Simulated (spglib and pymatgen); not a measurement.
Hg: a form to analyse

Space group P6₃/mmc (No. 194); a = b = 3.4419 Å, c = 11.0623 Å, α = β = 90.00°, γ = 120.00°

```json
[
 {"atom": "Hg", "site": "2a", "symmetry": "-3m.", "x": "0.0000", "y": "0.0000", "z": "0.0000"},
 {"atom": "Hg", "site": "2c", "symmetry": "-6m2", "x": "0.3333", "y": "0.6667", "z": "0.2500"}
]
```

### Question
Which lines does a powder of this crystal give with Cu Kα radiation (λ = 1.54184 Å)?

### Answer
Simulated powder pattern, Cu Kα, λ = 1.54184 Å (kinematic, ideal powder, no thermal factors, no anomalous dispersion; the 30 strongest lines at most, above 1 %, up to 2θ = 90°):

```
2θ (°)  d (Å)  I/Imax (%)         hkl
------  -----  ----------  ----------
29.98   2.981         7.8  (1 0 -1 0)
31.07   2.878          43  (1 0 -1 1)
32.37   2.766          34      (0004)
34.17   2.624         100  (1 0 -1 2)
38.85   2.318          24  (1 0 -1 3)
44.70   2.027         5.3  (1 0 -1 4)
51.44   1.777          11  (1 0 -1 5)
53.23   1.721          26  (1 1 -2 0)
58.90   1.568          22  (1 0 -1 6)
62.30   1.490         1.0  (2 0 -2 0)
62.92   1.477         5.9  (2 0 -2 1)
63.69   1.461          30  (1 1 -2 4)
64.78   1.439          16  (2 0 -2 2)
67.03   1.396         4.9  (1 0 -1 7)
67.77   1.383         4.2      (0008)
67.82   1.382         4.8  (2 0 -2 3)
71.97   1.312         1.3  (2 0 -2 4)
75.84   1.254         1.2  (1 0 -1 8)
77.17   1.236         3.3  (2 0 -2 5)
83.38   1.159         8.4  (2 0 -2 6)
85.44   1.136         2.7  (1 0 -1 9)
86.91   1.121         5.1  (2 1 -3 1)
88.58   1.104          15  (2 1 -3 2)
```

The structure is the DFT-relaxed one (GGA, GGA+U or r2SCAN) of Materials Project entry mp-1184709. By spglib and pymatgen, symprec 0.01 Å.
